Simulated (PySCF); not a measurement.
HNa, charge +1, doublet, at a GFN2-xTB geometry (such geometries of metal compounds can be far from the true shape) (a state made from the parent by changing its charge; the spin is typed, not shown lowest); B3LYP/3-21G (PySCF).

Here is a job for PySCF.
```python
from pyscf import gto, scf, dft

mol = gto.Mole()
mol.atom = '''
    Na   -0.00000000   -0.00000000   -0.20220570
    H     0.00000000    0.00000000    2.22426270
'''
mol.basis = '3-21g'
mol.charge = 1
mol.spin = 1
mol.verbose = 4
mol.build()

mf = dft.UKS(mol)
mf.xc = 'b3lyp'
mf.kernel()
mf.analyze()
```

What the program printed (banner, timings and long lists left out):

```
PySCF version 2.14.0

[INPUT] verbose = 4
[INPUT] num. atoms = 2
[INPUT] num. electrons = 11
[INPUT] charge = 1
[INPUT] spin (= nelec alpha-beta = 2S) = 1
[INPUT] symmetry False subgroup None
[INPUT] Mole.unit = angstrom
[INPUT] Symbol           X                Y                Z      unit          X                Y                Z       unit  Magmom
[INPUT]  1 Na     0.000000000000   0.000000000000  -0.202205700000 AA    0.000000000000   0.000000000000  -0.382113393826 Bohr   0.0
[INPUT]  2 H      0.000000000000   0.000000000000   2.224262700000 AA    0.000000000000   0.000000000000   4.203247332086 Bohr   0.0

nuclear repulsion = 2.39893885291067
number of shells = 9
number of NR pGTOs = 30
number of NR cGTOs = 15
basis = 3-21g
ecp = {}

******** <class 'pyscf.dft.uks.UKS'> ********
method = UKS
initial guess = minao
damping factor = 0
level_shift factor = 0
DIIS = <class 'pyscf.scf.diis.CDIIS'>
diis_start_cycle = 1
diis_space = 8
diis_damp = 0
SCF conv_tol = 1e-09
SCF conv_tol_grad = None
SCF max_cycles = 50
direct_scf = True
direct_scf_tol = 1e-13
number electrons alpha = 6  beta = 5
XC library pyscf.dft.libxc version 7.1.2
    S. Lehtola, C. Steigemann, M. J. T. Oliveira, and M. A. L. Marques,  SoftwareX 7, 1–5 (2018)
XC functionals = b3lyp
    P. J. Stephens, F. J. Devlin, C. F. Chabalowski, and M. J. Frisch,  J. Phys. Chem. 98, 11623 (1994)
radial grids:
    Treutler-Ahlrichs [JCP 102, 346 (1995); DOI:10.1063/1.469408] (M4) radial grids

becke partition: Becke, JCP 88, 2547 (1988); DOI:10.1063/1.454033
pruning grids: <function nwchem_prune>
grids dens level: 3
symmetrized grids: False
atomic radii adjust function: <function treutler_atomic_radii_adjust>
small_rho_cutoff = 0
Set gradient conv threshold to 3.16228e-05
tot grids = 27912
init E= -161.56922754941

cycle= 1 E= -161.563755092197  delta_E= 0.00547  |g|= 0.0767  |ddm|= 0.576
cycle= 2 E= -161.574405857323  delta_E= -0.0107  |g|= 0.00343  |ddm|= 0.169
cycle= 3 E= -161.574419920896  delta_E= -1.41e-05  |g|= 0.000305  |ddm|= 0.00893
cycle= 4 E= -161.574420066391  delta_E= -1.45e-07  |g|= 7.27e-06  |ddm|= 0.000944
cycle= 5 E= -161.574420066469  delta_E= -7.75e-11  |g|= 5.71e-07  |ddm|= 2.39e-05
Extra cycle  E= -161.574420066469  delta_E= -5.97e-13  |g|= 6.67e-08  |ddm|= 2.48e-06
converged SCF energy = -161.574420066469  <S^2> = 0.75000213  2S+1 = 2.0000021
**** SCF Summaries ****
Total Energy =                        -161.574420066469116
Nuclear Repulsion Energy =               2.398938852910675
One-electron Energy =                 -228.624566571614679
Two-electron Energy =                   64.651207652234888
Two-electron Coulomb Energy =           79.202058370881645
DFT Exchange-Correlation Energy =      -14.550850718646752
**** MO energy ****
                             alpha | beta                alpha | beta
MO #1   energy= -38.5084474206464  | -38.5082754213729  occ= 1 | 1
MO #2   energy= -2.47893416842238  | -2.47862731578581  occ= 1 | 1
MO #3   energy= -1.40522578494029  | -1.40479443770149  occ= 1 | 1
MO #4   energy= -1.40475370208495  | -1.4046068075419   occ= 1 | 1
MO #5   energy= -1.40475370208494  | -1.40460680754189  occ= 1 | 1
MO #6   energy= -0.541353803259343 | -0.296556234265189 occ= 1 | 0
MO #7   energy= -0.242034754934559 | -0.209427250055378 occ= 0 | 0
MO #8   energy= -0.155823848964497 | -0.155940630803223 occ= 0 | 0
MO #9   energy= -0.155823848964496 | -0.15594063080322  occ= 0 | 0
MO #10  energy= -0.117216256625982 | -0.0716633262912547 occ= 0 | 0
MO #11  energy= -0.074096879121522 | -0.0643209080822236 occ= 0 | 0
MO #12  energy= -0.0479163020791576 | -0.0447424805774842 occ= 0 | 0
MO #13  energy= -0.0426803799709864 | -0.0447424805774801 occ= 0 | 0
MO #14  energy= -0.0426803799709812 | -0.0432255135069468 occ= 0 | 0

To work with the spin densities directly, `use mulliken_meta_spin()` only printing them here.

 ** Mulliken spin pop alpha/beta on meta-lowdin orthogonal AOs **
 ** Mulliken Spin Density (per AO)  **
spin_pop of  0 Na 1s        0.00000
spin_pop of  0 Na 2s        0.00002
spin_pop of  0 Na 3s        0.05990
spin_pop of  0 Na 4s        0.00077
spin_pop of  0 Na 2px       0.00001
spin_pop of  0 Na 2py       0.00001
spin_pop of  0 Na 2pz       0.00002
spin_pop of  0 Na 3px      -0.00000
spin_pop of  0 Na 3py      -0.00000
spin_pop of  0 Na 3pz       0.00517
spin_pop of  0 Na 4px      -0.00000
spin_pop of  0 Na 4py      -0.00000
spin_pop of  0 Na 4pz       0.00104
spin_pop of  1 H 1s        0.93129
spin_pop of  1 H 2s        0.00178
 ** Mulliken Spin Density (per atom)  **
spin density of  0 Na =      0.06694
spin density of  1 H =      0.93306
 ** Mulliken pop alpha/beta on meta-lowdin orthogonal AOs **
 ** Mulliken pop       alpha | beta **
pop of  0 Na 1s        1.00000 | 1.00000
pop of  0 Na 2s        0.99971 | 0.99969
pop of  0 Na 3s        0.06018 | 0.00027
pop of  0 Na 4s        0.00080 | 0.00003
pop of  0 Na 2px       0.99993 | 0.99992
pop of  0 Na 2py       0.99993 | 0.99992
pop of  0 Na 2pz       0.99986 | 0.99984
pop of  0 Na 3px       0.00003 | 0.00003
pop of  0 Na 3py       0.00003 | 0.00003
pop of  0 Na 3pz       0.00526 | 0.00009
pop of  0 Na 4px       0.00004 | 0.00004
pop of  0 Na 4py       0.00004 | 0.00004
pop of  0 Na 4pz       0.00111 | 0.00007
pop of  1 H 1s        0.93130 | 0.00001
pop of  1 H 2s        0.00178 | 0.00000
In total             6.00000 | 5.00000
 ** Mulliken atomic charges   ( Nelec_alpha | Nelec_beta ) **
charge of  0Na =      0.93309  (     5.06692      4.99999 )
charge of  1H =      0.06691  (     0.93308      0.00001 )

WARN: System has nonzero charge 1; the dipole moment is origin-dependent.
Location of origin: [0. 0. 0.]

Dipole moment(X, Y, Z, Debye):  0.00000, -0.00000, -0.59910
```
